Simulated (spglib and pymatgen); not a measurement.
## CeSi in Pnma

Space group Pnma (No. 62); a = 8.271 Å, b = 3.964 Å, c = 5.965 Å, α = 90.00°, β = 90.00°, γ = 90.00°

| atom | site | symmetry | x | y | z |
|---|---|---|---|---|---|
| Ce | 4c | .m. | 0.1798 | 0.2500 | 0.3852 |
| Si | 4c | .m. | 0.0333 | 0.2500 | 0.8851 |

All Ce atoms are moved by 0.15 Å along [100], the rest is kept.

Q: Which space group has the crystal after this change?

A: Orthorhombic, point group mm2 (order 4, from 8), Pearson symbol oP8. Sites in one of the equivalent settings:

Space group Pmc2₁ (No. 26); a = 3.9636 Å, b = 5.9654 Å, c = 8.2713 Å, α = β = γ = 90.00°

```tsv
atom	site	symmetry	x	y	z
Ce	2a	m..	0.0000	0.1352	0.1979
Ce	2b	m..	0.5000	0.6352	0.3384
Si	2a	m..	0.0000	0.6351	0.0333
Si	2b	m..	0.5000	0.1351	0.4667
```

The structure is the DFT-relaxed one (GGA, GGA+U or r2SCAN) of Materials Project entry mp-21115. Worked out with spglib and pymatgen to 0.01 Å.
